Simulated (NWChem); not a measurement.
|  | SMILES | formula | geometry optimised at |
|---|---|---|---|
| A | [NH2][Ge]([F])([Cl])[Cl] | GeNH2Cl2F | PBE-D3(BJ)/def2-SVP |
| B | C(=N[SiH](F)F)=O | CHF2NOSi | PBE0/def2-SVP |
| C | O[Si](OC)(F)F | CH4F2O2Si | PBE-D3(BJ)/def2-SVP |
| D | [SeH][Mg][I] | MgHSeI | PBE-D3(BJ)/def2-SVP |

Problem. Rank by dipole moment, lowest first, as NWChem gives it at LDA (Slater exchange, PW92)/def2-SVP; def2 core potentials past Kr. Flexible species stand in one conformer each, which need not be the lowest.

Solution. D (0.81 D), B (1.30 D), C (2.39 D), A (3.09 D)
